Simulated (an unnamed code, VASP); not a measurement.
# SiTe: VASP beside the unnamed code

Aim: how closely do two programs agree when they are given the same cell, functional and k mesh? The cell is generated by rule, not measured, and may not be a known phase. The cell is taken from a series of runs on this material, whose earlier steps may have relaxed, scaled, displaced or heated it; both programs get it as it stands.

Main program and level: unnamed code; plane waves, with VASP 6.6.1 beside it; LDA.

The structure was built from a prototype and need not be the compound's stable phase.

## (1) The starting structure

It takes space group Pmn2_1 (No. 31, orthorhombic). Conventional cell: a = 4.510 Å, b = 4.510 Å, c = 6.378 Å, α = 90.00°, β = 90.00°, γ = 90.00°. Si has 4 Te at 2.61 to 2.92 Å nearest. Te has 4 Si at 2.61 to 2.92 Å nearest. Farther neighbours and most contacts between anions are not listed.

## (2) VASP: single point, LDA, pair 1

With cell and atoms fixed, the geometry can't cause a difference; cores, projectors, grids and the points listed under the comparison can.

Lines of VASP's logs that name or quote its potential files are left out.

INCAR reads:

```
SYSTEM = SiTe
PREC = Accurate
ENCUT = 500
EDIFF = 1E-06
NELM = 120
ISMEAR = 1
SIGMA = 0.15
LREAL = .FALSE.
ALGO = Normal
GGA = PW92
NBANDS = 16
LORBIT = 11
LWAVE = .FALSE.
LCHARG = .FALSE.
ISIF = 2
LASPH = .TRUE.
GGA_COMPAT = .FALSE.
KPAR = 2
```

POSCAR reads:

```
SiTe
1.0
    0.0000000000     -3.1888223209     -3.1888223209
    0.0000000000      3.1888223209     -3.1888223209
    6.3776446417      0.0000000000      0.0000000000
Si Te
2 2
Direct
    0.5585224037      0.5000000000      0.5000000000
    0.9414775963      1.0000000000      0.0000000000
    0.0997854441      0.5000000000      0.2500000000
    0.4002145559      1.0000000000      0.7500000000
```

KPOINTS reads:

```
Automatic mesh
0
Gamma
8 8 6
0 0 0
```

Potentials, in the order of the species: Si and Te (LDA family, release 64).

Started as:

```sh
$ mpirun -np 2 vasp_std
```

What it wrote:

```text
[banner, memory and clock lines left out]
running    2 mpi-ranks, on    1 nodes
 distrk:  each k-point on    1 cores,    2 groups
 distr:  one band on    1 cores,    1 groups

 POSCAR found type information on POSCAR SiTe
 POSCAR found :  2 types and       4 ions
|                                                                             |
|               ----> ADVICE to this user running VASP <----                  |
|                                                                             |
|     You enforced a specific xc type in the INCAR file but a different       |
|     [... a line on the potential file left out ...]
|     I HOPE YOU KNOW WHAT YOU ARE DOING!                                     |
|                                                                             |

 LDA part: xc-table for (Slater(with rela. corr.)+PW92), standard interpolation
 POSCAR, INCAR and KPOINTS ok, starting setup
 FFT: planning ... GRIDC
 FFT: planning ... GRID_SOFT
 FFT: planning ... GRID
 WAVECAR not read
 entering main loop
       N       E                     dE             d eps       ncg     rms          rms(c)
DAV:   1     0.636837176822E+02    0.63684E+02   -0.69886E+03  3200   0.942E+02
DAV:   2    -0.124159921921E+02   -0.76100E+02   -0.73641E+02  4384   0.137E+02
DAV:   3    -0.171484421656E+02   -0.47324E+01   -0.47040E+01  4368   0.371E+01
DAV:   4    -0.172453733544E+02   -0.96931E-01   -0.96919E-01  4608   0.599E+00
DAV:   5    -0.172459199415E+02   -0.54659E-03   -0.54659E-03  4320   0.459E-01    0.107E+01
DAV:   6    -0.171818140235E+02    0.64106E-01   -0.39845E-02  3624   0.872E-01    0.652E+00
DAV:   7    -0.171530434190E+02    0.28771E-01   -0.64637E-02  3752   0.114E+00    0.218E-01
DAV:   8    -0.171527191294E+02    0.32429E-03   -0.33264E-03  3464   0.327E-01    0.118E-01
DAV:   9    -0.171527028880E+02    0.16241E-04   -0.18282E-04  4376   0.761E-02    0.636E-02
DAV:  10    -0.171527009158E+02    0.19722E-05   -0.26781E-05  3792   0.254E-02    0.260E-02
DAV:  11    -0.171527030865E+02   -0.21708E-05   -0.49528E-06  4016   0.113E-02    0.570E-03
DAV:  12    -0.171527032172E+02   -0.13064E-06   -0.68077E-07  1664   0.438E-03
   1 F= -.17152703E+02 E0= -.17152993E+02  d E =0.868240E-03
```

Parts of OUTCAR (step 2):

```text
ion  position               nearest neighbor table
   1  0.559  0.500  0.500-   3 2.61   4 2.85   4 2.85   3 2.92
   2  0.941  0.000  0.000-   4 2.61   3 2.85   3 2.85   4 2.92
   3  0.100  0.500  0.250-   1 2.61   2 2.85   2 2.85   1 2.92
   4  0.400  0.000  0.750-   2 2.61   1 2.85   1 2.85   2 2.92

  LATTYP: Found a simple tetragonal cell.
 ALAT       =     4.5096757742
 C/A-ratio  =     1.4142135624

 Subroutine GETGRP returns: Found  4 space group operations
 (whereof  2 operations were pure point group operations)

The static configuration has the point symmetry C_1h.
 The point group associated with its full space group is C_2v.

 Found    100 irreducible k-points:

   k-points           NKPTS =    100   k-points in BZ     NKDIM =    100   number of bands    NBANDS=     16

   dimension x,y,z NGX =    36 NGY =   36 NGZ =   48
   dimension x,y,z NGXF=    72 NGYF=   72 NGZF=   96

   ENCUT  =  500.0 eV  36.75 Ry    6.06 a.u.   8.22  8.22 11.63*2*pi/ulx,y,z

   NELECT =      20.0000    total number of electrons

 k-points in reciprocal lattice and weights: Automatic mesh
   0.00000000  0.00000000  0.00000000       0.003
   0.12500000  0.00000000  0.00000000       0.005
   0.00000000  0.12500000  0.00000000       0.005
   0.25000000  0.00000000  0.00000000       0.005
   0.00000000  0.25000000  0.00000000       0.005
   0.37500000  0.00000000  0.00000000       0.005
   0.00000000  0.37500000  0.00000000       0.005
   0.50000000  0.00000000  0.00000000       0.003
   0.00000000  0.50000000  0.00000000       0.003
[...]
-0.37500000  0.50000000  0.50000000       0.005
   0.50000000  0.50000000  0.50000000       0.003

 average (electrostatic) potential at core
       1 -87.3530       2 -87.3530       3 -91.1187       4 -91.1187

 E-fermi :   4.3993

 k-point     1 :       0.0000    0.0000    0.0000
  band No.  band energies     occupation
    ...
      7       1.7724      2.00000
      8       2.5712      2.00000
      9       2.5819      2.00000
     10       3.3241      2.00000
     11       4.1883      2.06303
     12       5.0208     -0.00000
     13       5.1295     -0.00000
     14       5.8488     -0.00000
     15       7.6675      0.00000
     16       8.4232      0.00000

 k-point     2 :       0.1250    0.0000    0.0000
  band No.  band energies     occupation
    ...
      6       0.7014      2.00000
      7       2.0699      2.00000
      8       2.2914      2.00000
      9       2.5462      2.00000
     10       3.6959      2.00000
     11       4.6914     -0.01888
     12       5.0828     -0.00000
     13       5.3822     -0.00000
     14       5.8792     -0.00000
     15       7.8751      0.00000
    ...

 k-point     3 :       0.0000    0.1250    0.0000
  band No.  band energies     occupation
    ...
      6       0.8092      2.00000
      7       1.7728      2.00000
      8       2.1829      2.00000
      9       2.9105      2.00000
     10       3.5314      2.00000
     11       4.4850      0.18626
     12       5.0657     -0.00000
     13       5.5513     -0.00000
     14       6.0589     -0.00000
     15       7.7440      0.00000
    ...

  Total       -0.0853225     -1.0774414     -1.0774414      0.0000000      0.8339303     -0.0000000
  in kB       -1.0539581    -13.3092415    -13.3092415      0.0000000     10.3012373     -0.0000000
  external PRESSURE =      -9.2241470 kB  Pullay stress =       0.0000000 kB

  energy-cutoff  :      500.00
  volume of cell :      129.70
      direct lattice vectors                 reciprocal lattice vectors
     0.000000000 -3.188822321 -3.188822321     0.000000000 -0.156797698 -0.156797698
     0.000000000  3.188822321 -3.188822321     0.000000000  0.156797698 -0.156797698
     6.377644642  0.000000000  0.000000000     0.156797698  0.000000000  0.000000000

 POSITION                                       TOTAL-FORCE (eV/Angst)
 -----------------------------------------------------------------------------------
      3.18882     -0.18662     -3.37544         0.414383     -0.035847     -0.035847
      0.00000     -3.00220     -3.00220         0.414383      0.035847      0.035847
      1.59441      1.27621     -1.91261        -0.414383      0.006340      0.006340
      4.78323     -1.27621     -1.27621        -0.414383     -0.006340     -0.006340
 -----------------------------------------------------------------------------------
    total drift:                                0.000427     -0.000000     -0.000000

  FREE ENERGIE OF THE ION-ELECTRON SYSTEM (eV)
  ---------------------------------------------------
  free  energy   TOTEN  =       -17.1527032172 eV

  energy  without entropy=      -17.1535714568  energy(sigma->0) =      -17.15299263

 total charge
# of ion       s       p       d       tot
------------------------------------------
    1        0.964   0.588   0.000   1.552
    2        0.964   0.588   0.000   1.552
    3        1.409   1.928   0.044   3.381
    4        1.409   1.928   0.044   3.381
--------------------------------------------------
tot          4.746   5.031   0.089   9.866

[... 3 further parts left out ...]
```

The run ends at a pressure of -0.92 GPa, with forces up to 0.42 eV/Å.

## (3) the unnamed code: single point, LDA, pair 1

Unnamed-code runs on norm-conserving files, of PseudoDojo where its log says so.

The same cell, functional (in two slightly different forms), mesh and smearing now go to the unnamed code, which takes its cutoff from its data sets.

input.yaml reads:

```yaml
crystal:
  lattice:
    - [0.0, -3.1888223209, -3.1888223209]
    - [0.0, 3.1888223209, -3.1888223209]
    - [6.3776446417, 0.0, 0.0]
  atoms:
    - { symbol: Si, position: [0.5585224037, 0.5, 0.5] }
    - { symbol: Si, position: [-0.0585224037, 0.0, 0.0] }
    - { symbol: Te, position: [0.0997854441, 0.5, 0.25] }
    - { symbol: Te, position: [0.4002145559, 0.0, 0.75] }
kpoints:
  mp_grid: { grid: [8, 8, 6] }
hamiltonian:
  xc: lda
  pseudopotentials: { kind: nc }
scf:
  occupations: { method: methfessel_paxton, width: 0.15 }
output:
  forces: true
  stress: true
  eigenvalues: true
```

Started as:

```sh
$ dft run input.yaml --threads 4 --pin off --max-ram 7168MiB --backend cpu --events-out ev --progress --plain --runs-dir out
```

What it wrote:

```text
Engine: dft, aarch64-unknown-linux-gnu
Pseudopotentials: kind: nc
Pseudopotential: Si, nc, valence charge 4, recommended cutoff 435.38218 eV (normal), Si.nc.paw (PseudoDojo's, or run here from an input of PseudoDojo's: the run reads no file of this project's for it)
Pseudopotential: Te, nc, valence charge 16, recommended cutoff 1120 eV (normal), Te.nc.paw (PseudoDojo's, or run here from an input of PseudoDojo's: the run reads no file of this project's for it)
Functional definition: SPW92
  exchange = slater_x
  correlation = pw_c
Crystal: 4 atoms, lattice volume = 129.703 Å³
Basis set: ecut = 1120 eV, 11091 PW (Γ)
Bands: 24, of which v1, the nominal top of the filled ones, is band 20 counted from 1 (19 counted from 0)
Symmetry: 4 space group operations
Space group: Pmn21 (ITA 31), of the structure as read, at distance tolerance 5.1e-5 Å
k-points: 100 of 384 (time reversal used)
Non-local potential: Si, projectors of the file, l = 0: 2, l = 1: 2, l = 2: 2
Non-local potential: Te, projectors of the file, l = 0: 3, l = 1: 2, l = 2: 2, l = 3: 2
Initial density: superposition of atomic densities (chi_scale 0.1, normalization cell, long waves kept (reshape's long-wave potential 0.00 eV rms))
Initial wavefunctions: pseudopotential atomic-orbital guess
Functional: x = slater, c = lda
SCF iter   1: F=—  HF=-5920.170378 eV  |F-HF|=—  |Δ(HF+E_count)|=         —  Δρ=1.60e-2  dr2=3.33e-1  ethr=3.10e-3  ⟨swp⟩=6.4  Hψ=11260  notcnv=0
preconditioner: auto → Kerker (q_TF=auto, 2.243 Å⁻¹)  [metal: Δε(μ)=0.024 eV  Ē_g=7.125 eV  σ=0.150 eV  W_gap=0.13  n_scr=28 (ndim 8)  ℏωp=14.6 eV  f_vac=0.002  D(μ)=1.46/eV (n_scr^D=6)]
SCF iter   2: F=—  HF=-5920.116608 eV  |F-HF|=—  |Δ(HF+E_count)|=   5.38e-2  S|Δr|=    0.00e0  Δρ=1.00e-2  dr2=1.37e-1  ethr=8.32e-4  ⟨swp⟩=1.5  Hψ=3322  notcnv=0
SCF iter   3: F=—  HF=-5920.078225 eV  |F-HF|=—  |Δ(HF+E_count)|=   3.84e-2  S|Δr|=    0.00e0  Δρ=1.38e-3  dr2=5.13e-3  ethr=3.43e-4  ⟨swp⟩=2.4  Hψ=3362  notcnv=0
SCF iter   4: F=—  HF=-5920.078020 eV  |F-HF|=—  |Δ(HF+E_count)|=   2.05e-4  S|Δr|=    0.00e0  Δρ=5.29e-4  dr2=7.87e-4  ethr=1.28e-5  ⟨swp⟩=2.5  Hψ=3560  notcnv=0
SCF iter   5: F=—  HF=-5920.078072 eV  |F-HF|=—  |Δ(HF+E_count)|=   5.13e-5  S|Δr|=    0.00e0  Δρ=2.29e-4  dr2=5.66e-5  ethr=1.97e-6  ⟨swp⟩=3.0  Hψ=4461  notcnv=0
SCF iter   6: F=—  HF=-5920.077904 eV  |F-HF|=—  |Δ(HF+E_count)|=   1.68e-4  S|Δr|=    0.00e0  Δρ=7.02e-5  dr2=5.36e-6  ethr=1.41e-7  ⟨swp⟩=2.4  Hψ=4326  notcnv=0
SCF iter   7: F=—  HF=-5920.077906 eV  |F-HF|=—  |Δ(HF+E_count)|=   2.01e-6  S|Δr|=    0.00e0  Δρ=1.41e-5  dr2=2.77e-7  ethr=1.34e-8  ⟨swp⟩=2.1  Hψ=4358  notcnv=0
SCF iter   8: F=-5920.077906 eV  HF=-5920.077906 eV  |F-HF|=8.12e-10  |Δ(HF+E_count)|=   9.22e-8  S|Δr|=    0.00e0  Δρ=4.74e-6  dr2=3.44e-8  ethr=2.50e-10  ⟨swp⟩=7.4  Hψ=11852  notcnv=0
SCF 1 converged in 8 iterations: F = -5920.077906 eV  dr2 = 3.44e-8
SCF converged after 8 iterations
Stability not checked: this state was not tested for a lower state beside it, because cold or Methfessel-Paxton smearing, or corrected tetrahedra, fill the levels in a way that the test cannot read (fill_not_monotonic; see scf.lower_state_search)
Free energy (F): -5920.077906 eV
Harris-Foulkes:  -5920.077906 eV  (|F-HF|=8.12e-10)
Internal energy: -5920.078851 eV  (E = F + TS)
E sigma→0 (E₀):  -5920.078142 eV
Entropy (-TS):   0.000945 eV (0.236 meV/atom)
Fermi energy:    6.013684 eV
--- Per-component energies (eV) ---
  E_band       = -607.396184
  E_kinetic    = 3164.431146
  E_local      = -4882.636637  (includes V_loc(G=0)·N_el)
  E_nonlocal   = -1533.885358
  E_hartree    = 1772.130873
  E_xc         = -1396.104101
  E_vxc        = -899.571574  (∫ρ·V_xc dr)
  E_ewald      = -3044.014772
  E_smearing   = 0.000945  (= −TS)
  E_closure    = 0.000000  (closes the sum)
  Σ components = -5920.077906   (vs F -5920.077906, Δ=0.00e0)
--- Forces (eV/Å), atoms counted from 1 ---
  atom   1  Si     0.40702149    -0.02621422    -0.02621422
  atom   2  Si     0.40702149     0.02621422     0.02621422
  atom   3  Te    -0.40702233     0.00577904     0.00577904
  atom   4  Te    -0.40702233    -0.00577904    -0.00577904
  max |Σ_I F_I| component: 1.67e-6 eV/Å
--- Stress (GPa, compression-positive) ---
       -0.216617       0.000000      -0.000000
        0.000000      -1.434816       0.995431
       -0.000000       0.995431      -1.434816
  P = ⅓ Tr σ = -1.0287 GPa (-10.287 kbar)
--- Band table (eV; the first three rows and the last of 100) ---
  k-point 0: bands = [... 16 lower, 3.3918, 4.1868, 4.1967, 4.9433, 5.8054, 6.6475, 6.7556, 7.4753]
  k-point 1: bands = [... 16 lower, 3.2861, 3.9451, 4.5817, 5.0021, 5.8361, 6.5864, 6.9862, 7.7274]
  k-point 2: bands = [... 16 lower, 3.0285, 3.4444, 5.1140, 5.1267, 6.0271, 6.3418, 7.7346, 8.2576]
  k-point 99: bands = [... 16 lower, 1.9922, 1.9922, 6.2598, 6.2598, 7.5564, 7.5564, 8.6239, 8.6239]
```

Wall time 27 s (4 threads of Arm Neoverse V1, shared host).

The run ends at a pressure of -1.03 GPa, with forces up to 0.41 eV/Å.

## (4) Side by side

Known differences besides the potentials themselves: the data sets hold 40 valence electrons in the unnamed code (on norm-conserving files, of PseudoDojo where its log says so) and 20 in VASP; the cutoff is 1120 eV in the unnamed code and 500 eV in VASP; VASP's log shows a relativistic correction to its local exchange, the unnamed code's none. Total energies have different zeros and are not compared.

The two programs side by side:

| quantity | unnamed code | VASP | difference |
| --- | --- | --- | --- |
| pressure (GPa) | -1.03 | -0.92 | -0.11 |

Forces (eV/Å; atoms numbered as in POSCAR):

| atom | unnamed code x, y, z | VASP x, y, z |
| --- | --- | --- |
| Si1 | 0.407, -0.026, -0.026 | 0.414, -0.036, -0.036 |
| Si2 | 0.407, 0.026, 0.026 | 0.414, 0.036, 0.036 |
| Te3 | -0.407, 0.006, 0.006 | -0.414, 0.006, 0.006 |
| Te4 | -0.407, -0.006, -0.006 | -0.414, -0.006, -0.006 |

The forces differ by 7.0 meV/Å r.m.s., which is 2.9 % of the r.m.s. force of 0.240 eV/Å (both taken over all components).

## (5) the unnamed code: single point, LDA, pair 2

With cell and atoms fixed, the geometry can't cause a difference; cores, projectors, grids and the points listed under the comparison can.

The cell is taken from a series of runs on this material, whose earlier steps may have relaxed, scaled, displaced or heated it; both programs get it as it stands.

input.yaml, the sections that differ from step 3:

```yaml
crystal:
  lattice:
    - [0.0, -3.1888223209, -3.1888223209]
    - [0.0, 3.1888223209, -3.1888223209]
    - [6.3776446417, 0.0, 0.0]
  atoms:
    - { symbol: Si, position: [0.5780298715, 0.5, 0.5] }
    - { symbol: Si, position: [-0.0780298715, 0.0, 0.0] }
    - { symbol: Te, position: [0.1330472588, 0.5, 0.25] }
    - { symbol: Te, position: [0.3669527412, 0.0, 0.75] }
# kpoints, hamiltonian, scf, output: as in step 3
```

What it wrote:

```text
[...]
Crystal: 4 atoms, lattice volume = 129.703 Å³
Basis set: ecut = 1120 eV, 11091 PW (Γ)
Bands: 24, of which v1, the nominal top of the filled ones, is band 20 counted from 1 (19 counted from 0)
Symmetry: 4 space group operations
[...]
k-points: 100 of 384 (time reversal used)
[...]
P = ⅓ Tr σ = -1.8798 GPa (-18.798 kbar)
--- Band table (eV; the first three rows and the last of 100) ---
  k-point 0: bands = [... 16 lower, 3.2055, 4.5041, 4.5400, 4.7585, 5.7969, 6.5535, 6.6724, 7.8583]
  k-point 1: bands = [... 16 lower, 3.1466, 4.2033, 4.7808, 4.7995, 5.8546, 6.5411, 6.9320, 8.0797]
  k-point 2: bands = [... 16 lower, 2.9822, 3.6447, 4.8506, 5.0685, 6.0890, 6.4397, 7.7029, 8.5152]
  k-point 99: bands = [... 16 lower, 2.1540, 2.1540, 5.9100, 5.9100, 7.4649, 7.4649, 8.5957, 8.5957]
[key lines of the parts left out:]
SCF converged after 8 iterations
Free energy (F): -5920.037652 eV
Fermi energy:    5.867818 eV
```

The job ended after 27 s (4 threads of Arm Neoverse V1, shared host).

The run ends at a pressure of -1.88 GPa, with forces up to 0.70 eV/Å.

## (6) VASP: single point, LDA, pair 2

The same cell, functional (in two slightly different forms), mesh and smearing now go to VASP, with its own data sets.

INCAR is that of step 2.

POSCAR reads:

```
SiTe
1.0
    0.0000000000     -3.1888223209     -3.1888223209
    0.0000000000      3.1888223209     -3.1888223209
    6.3776446417      0.0000000000      0.0000000000
Si Te
2 2
Direct
    0.5780298715      0.5000000000      0.5000000000
    0.9219701285      1.0000000000      0.0000000000
    0.1330472588      0.5000000000      0.2500000000
    0.3669527412      1.0000000000      0.7500000000
```

KPOINTS is that of step 2.

Started as:

```sh
$ mpirun -np 2 vasp_std
```

What it wrote:

```text
[banner, memory and clock lines left out]
running    2 mpi-ranks, on    1 nodes
[...]
[... a notice as in an earlier step ...]

 LDA part: xc-table for (Slater(with rela. corr.)+PW92), standard interpolation
 POSCAR, INCAR and KPOINTS ok, starting setup
[...]
entering main loop
       N       E                     dE             d eps       ncg     rms          rms(c)
DAV:   1     0.633291278242E+02    0.63329E+02   -0.69521E+03  3200   0.943E+02
DAV:   2    -0.124333528437E+02   -0.75762E+02   -0.73267E+02  4384   0.136E+02
DAV:   3    -0.171180707274E+02   -0.46847E+01   -0.46534E+01  4288   0.369E+01
DAV:   4    -0.172143374117E+02   -0.96267E-01   -0.96256E-01  4624   0.598E+00
[...]
DAV:  10    -0.171145983589E+02    0.94328E-05   -0.37447E-05  4024   0.323E-02    0.338E-02
DAV:  11    -0.171145997412E+02   -0.13824E-05   -0.13165E-05  4056   0.182E-02    0.514E-03
DAV:  12    -0.171145998178E+02   -0.76597E-07   -0.17798E-06  1752   0.754E-03
   1 F= -.17114600E+02 E0= -.17115111E+02  d E =0.153383E-02
```

OUTCAR, selected parts (step 6):

```text
  Total       -0.3336875     -1.9890691     -1.9890691     -0.0000000      0.8789237      0.0000000
  in kB       -4.1219198    -24.5702456    -24.5702456     -0.0000000     10.8570247      0.0000000
  external PRESSURE =     -17.7541370 kB  Pullay stress =       0.0000000 kB

 POSITION                                       TOTAL-FORCE (eV/Angst)
 -----------------------------------------------------------------------------------
      3.18882     -0.24882     -3.43765         0.624740     -0.056150     -0.056150
      0.00000     -2.94000     -2.94000         0.624740      0.056150      0.056150
      1.59441      1.17015     -2.01868        -0.624740      0.243120      0.243120
      4.78323     -1.17015     -1.17015        -0.624740     -0.243120     -0.243120
 -----------------------------------------------------------------------------------
    total drift:                                0.000699     -0.000000     -0.000000

  FREE ENERGIE OF THE ION-ELECTRON SYSTEM (eV)
  ---------------------------------------------------
  free  energy   TOTEN  =       -17.1145998178 eV

  energy  without entropy=      -17.1161336485  energy(sigma->0) =      -17.11511109

[... 2 parts as in an earlier step ...]

[... 1 further part left out ...]
[key lines of the parts left out:]
E-fermi :   4.2525
```

The run ends at a pressure of -1.78 GPa, with forces up to 0.71 eV/Å.

(Continued in part 2 of 2.)

[Lines on the potential files, build, host, timing and source positions are cut from VASP's logs without a mark.]

[Logs are printed without paths, hosts, clocks, repeated set-up lines and the standing remarks that a program may print on its own settings, such as how far it seeks lower states.]

[Hosts, paths, dates, database ids (printed as entryN), source tags and the programs' standing remarks are cut or masked in the printed files.]

[VASP runs that did not converge can be left out without a line of their own.]
